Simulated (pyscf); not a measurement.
Single points on ωB97X-D3(BJ)/def2-SVP structures (PySCF, gas phase).

Problem. For the elementary gas-phase step Cl–SnH₃ + SnH₄ -> H₃Sn–SnH₃ + HCl (singlet surface; Cl–Sn, H–Sn broken, Sn–Sn, Cl–H formed), what barrier and reaction energy does HF/def2-TZVP give, measured from the separated reactants?

Solution. ΔE‡ = 66.4 kcal/mol, ΔE = +12.0 kcal/mol. ωB97M-D3(BJ)/def2-TZVP gives 46.9 kcal/mol and +7.4 kcal/mol. Zero-point energy shifts the barrier by -0.8 kcal/mol. It is a four-centre exchange, with an imaginary mode of 1045i cm⁻¹. At the saddle there is also a short H–Sn contact that neither side keeps. This is the saddle that the search found; another between the same sides may lie lower. Elements past Kr carry the def2 core potentials, without spin-orbit coupling.
